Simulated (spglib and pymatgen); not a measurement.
```cif
data_Cr4Fe2Li6O12
_chemical_formula_sum 'Li6 Cr4 Fe2 O12'
_space_group_name_H-M_alt 'C2/m'
_space_group_IT_number 12
_space_group_name_Hall '-C 2y'
_cell_length_a 12.96787
_cell_length_b 2.97223
_cell_length_c 5.94907
_cell_angle_alpha 90.000
_cell_angle_beta 103.350
_cell_angle_gamma 90.000
loop_
_atom_site_label
_atom_site_type_symbol
_atom_site_symmetry_multiplicity
_atom_site_Wyckoff_symbol
_atom_site_fract_x
_atom_site_fract_y
_atom_site_fract_z
_atom_site_occupancy
Li1 Li 2 a 0.00000 0.00000 0.00000 1
Li2 Li 4 i 0.33285 0.00000 0.66654 1
Cr1 Cr 4 i 0.33305 0.00000 0.16622 1
Fe1 Fe 2 c 0.50000 0.50000 0.50000 1
O1 O 4 i 0.16217 0.00000 0.59813 1
O2 O 4 i 0.17277 0.00000 0.06878 1
O3 O 4 i 0.49471 0.00000 0.26060 1
```

**Question.** How many optical modes are there at Γ, of which symmetry, and which show in IR and Raman spectra?

**Answer.** Point group 2/m, 12 atoms in the primitive cell, 36 modes. Γ = 10Ag + 5Bg + 7Au + 14Bu. Acoustic: Au + 2Bu. IR active: 6Au + 12Bu. Raman active: 10Ag + 5Bg. Silent: none. (Labels as in phonopy's character tables, standard setting.)

The structure is the DFT-relaxed one (GGA, GGA+U or r2SCAN) of Materials Project entry mp-755051. Analysis: spglib and pymatgen, 0.01 Å.
